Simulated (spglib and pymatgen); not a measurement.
**HfCrSi: one structure**

This cell was written in a non-standard basis with a shifted origin.

```
CELL_PARAMETERS angstrom
      6.73007     3.45724     0.00000
      6.73007     0.00000    -7.85571
     -6.73007     0.00000     0.00000
ATOMIC_POSITIONS crystal
  Cr 0.82853 0.83487 0.01812
  Cr 0.82853 0.21187 0.89512
  Cr 0.32853 0.33487 0.26550
  Cr 0.32853 0.71187 0.14250
  Hf 0.82853 0.44359 0.54200
  Hf 0.82853 0.60315 0.20156
  Hf 0.32853 0.10315 0.61862
  Hf 0.32853 0.94359 0.95906
  Si 0.82853 0.90503 0.72317
  Si 0.82853 0.14171 0.45985
  Si 0.32853 0.40503 0.70077
  Si 0.32853 0.64171 0.43745
```

Problem. Determine the space group and list the independent atoms.

Solution. Orthorhombic, point group mmm, Pearson symbol oP12; the primitive cell holds 12 atoms. Sites, in one of the equivalent choices of origin:

Space group Pnma (No. 62); a = 6.7301 Å, b = 3.4572 Å, c = 7.8557 Å, α = 90.00°, β = 90.00°, γ = 90.00°

```csv
atom,site,symmetry,x,y,z
Hf,4c,.m.,0.0415,0.2500,0.3298
Cr,4c,.m.,0.1263,0.2500,0.9385
Si,4c,.m.,0.2388,0.7500,0.1317
```

The structure is the DFT-relaxed one (GGA, GGA+U or r2SCAN) of Materials Project entry mp-1102342. By spglib and pymatgen, symprec 0.01 Å.
